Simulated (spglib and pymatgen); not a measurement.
## Hf2As: a form to analyse

The cell below is in an arbitrary setting: basis, origin, orientation and order of atoms are not standard.

```cif
data_As12Hf24
_chemical_formula_sum 'As12 Hf24'
_space_group_name_H-M_alt 'P 1'
_space_group_IT_number 1
_cell_length_a 15.51605
_cell_length_b 15.94291
_cell_length_c 13.08355
_cell_angle_alpha 93.691
_cell_angle_beta 90.000
_cell_angle_gamma 13.288
loop_
_space_group_symop_operation_xyz
  'x, y, z'
loop_
_atom_site_label
_atom_site_type_symbol
_atom_site_fract_x
_atom_site_fract_y
_atom_site_fract_z
_atom_site_occupancy
As1 As 0.84680 0.84798 0.10555 1
As2 As 0.90180 0.16998 0.42755 1
As3 As 0.21370 0.91848 0.67605 1
As4 As 0.83380 0.36098 0.11855 1
As5 As 0.52080 0.84798 0.60555 1
As6 As 0.34170 0.29048 0.54805 1
As7 As 0.01290 0.91848 0.17605 1
As8 As 0.50780 0.36098 0.61855 1
As9 As 0.82180 0.16998 0.92755 1
As10 As 0.45280 0.03898 0.29655 1
As11 As 0.53280 0.03898 0.79655 1
As12 As 0.14090 0.29048 0.04805 1
Hf1 Hf 0.18500 0.02118 0.27875 1
Hf2 Hf 0.31290 0.07578 0.83335 1
Hf3 Hf 0.04170 0.13318 0.89075 1
Hf4 Hf 0.75550 0.13318 0.39075 1
Hf5 Hf 0.59910 0.07578 0.33335 1
Hf6 Hf 0.27760 0.79678 0.05435 1
Hf7 Hf 0.51840 0.18778 0.94535 1
Hf8 Hf 0.87470 0.48698 0.24455 1
Hf9 Hf 0.00410 0.75588 0.51345 1
Hf10 Hf 0.82930 0.69718 0.45475 1
Hf11 Hf 0.83620 0.02118 0.77875 1
Hf12 Hf 0.21490 0.48698 0.74455 1
Hf13 Hf 0.07700 0.41218 0.66975 1
Hf14 Hf 0.16960 0.18778 0.44535 1
Hf15 Hf 0.52530 0.51178 0.26935 1
Hf16 Hf 0.16220 0.41218 0.16975 1
Hf17 Hf 0.47990 0.72198 0.47955 1
Hf18 Hf 0.35050 0.45308 0.21065 1
Hf19 Hf 0.54770 0.75588 0.01345 1
Hf20 Hf 0.19240 0.79678 0.55435 1
Hf21 Hf 0.80690 0.45308 0.71065 1
Hf22 Hf 0.13970 0.72198 0.97955 1
Hf23 Hf 0.83990 0.69718 0.95475 1
Hf24 Hf 0.51470 0.51178 0.76935 1
```

Task: Determine the space group and list the independent atoms.

Result: Orthorhombic, point group mmm, Pearson symbol oP36; the primitive cell holds 36 atoms. Sites, in one of the equivalent choices of origin:

Space group Pnnm (No. 58); a = 12.5599 Å, b = 15.5160 Å, c = 3.6645 Å, α = β = γ = 90.00°

| atom | site | symmetry | x | y | z |
|---|---|---|---|---|---|
| Hf | 4g | ..m | 0.1514 | 0.0218 | 0.0000 |
| Hf | 4g | ..m | 0.0927 | 0.2553 | 0.0000 |
| Hf | 4g | ..m | 0.5833 | 0.0756 | 0.0000 |
| Hf | 4g | ..m | 0.4713 | 0.3931 | 0.0000 |
| Hf | 4g | ..m | 0.1923 | 0.7926 | 0.0000 |
| Hf | 4g | ..m | 0.1175 | 0.5799 | 0.0000 |
| As | 4g | ..m | 0.4345 | 0.2100 | 0.0000 |
| As | 4g | ..m | 0.2435 | 0.4130 | 0.0000 |
| As | 4g | ..m | 0.1860 | 0.1496 | 0.5000 |

The structure is the DFT-relaxed one (GGA, GGA+U or r2SCAN) of Materials Project entry mp-1199529. By spglib and pymatgen, symprec 0.01 Å.
